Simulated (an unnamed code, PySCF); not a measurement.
Process, species as SMILES: NC1CCCCC1 → [NH]C1CCCCC1 + H atom (the H-N bond at the site shown breaks; other sites are not compared here)
Structures are relaxed separately at B3LYP-D3(BJ)/def2-TZVP in the unnamed code, one conformer each, not searched for the lowest. Frequencies are from the unnamed code or PySCF.

Property: bond dissociation energy (enthalpy at 298 K, with B3LYP-D3(BJ) rigid-rotor harmonic-oscillator terms), in kcal/mol. Correlated levels leave the core frozen unless marked. Open shells are spin-unrestricted. No spin-orbit coupling. No relativistic terms. CBS marks a two-point X^-3 extrapolation of the correlation energy; Hartree-Fock from the larger set. [CCSD(T)-MP2]/basis is that difference in the basis named.

Level to compare with: RI-MP2/CBS(cc-pVTZ,cc-pVQZ)+[CCSD(T)-MP2]/cc-pVTZ (unnamed code), 101.7 kcal/mol. It is a level with limits of its own, and the differences hold the functionals' basis error too.

### Question
Rank these functionals by how close they come to RI-MP2/CBS(cc-pVTZ,cc-pVQZ)+[CCSD(T)-MP2]/cc-pVTZ, closest first: r2SCANh/def2-TZVPD (unnamed code); revPBE/def2-TZVPD (unnamed code); HSE06/def2-TZVPD (unnamed code).

### Answer
HSE06/def2-TZVPD (screened hybrid, 96.2 kcal/mol, difference -5.5), r2SCANh/def2-TZVPD (hybrid meta-GGA, 94.6 kcal/mol, difference -7.1), revPBE/def2-TZVPD (GGA, 93.1 kcal/mol, difference -8.6)
